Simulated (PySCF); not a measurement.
Gas-phase reaction: 2 SiH4 + 4 F ⇌ 2 SiHF2 + 3 H2

Method: PySCF energies plus ideal-gas RRHO corrections (1 bar). † marks an energy on the PBE0/def2-TZVP geometry and frequencies; other levels use their own. Open shells (unrestricted): F (multiplicity 2, electronic degeneracy 6), SiHF2 (multiplicity 2); the rest are closed-shell singlets. Spin-orbit splitting is ignored; it lowers the true energy and changes the entropy of F. B3LYP is the form with VWN-RPA correlation. SiHF2: computed as isolated molecules; such fragments, hydroxides, amides, oligomers or adducts are transient or little studied in the gas. The harmonic model lacks anharmonicity and excited electronic states, which grow with temperature; levels with a mode under 35 cm⁻¹ are left out.

| level | ΔE electronic, kJ | ΔH°(298 K), kJ | ΔS°(298 K), J/K | ΔG°(1200 K), kJ |
|---|---|---|---|---|
| B3LYP/def2-TZVP† | -1504 | -1515 | -116 | -1383 |
| HF/def2-TZVP† | -1057 | -1069 | -116 | -937 |
| M06-2X/def2-TZVP† | -1560 | -1571 | -116 | -1439 |
| PBE0/def2-SVP† | -1381 | -1393 | -116 | -1261 |
| PBE0/def2-TZVP | -1478 | -1489 | -116 | -1358 |
| ωB97M-V/def2-TZVP† | -1501 | -1513 | -116 | -1381 |
ΔH° is lowest at M06-2X/def2-TZVP† and highest at HF/def2-TZVP†. No reference value is set beside these.
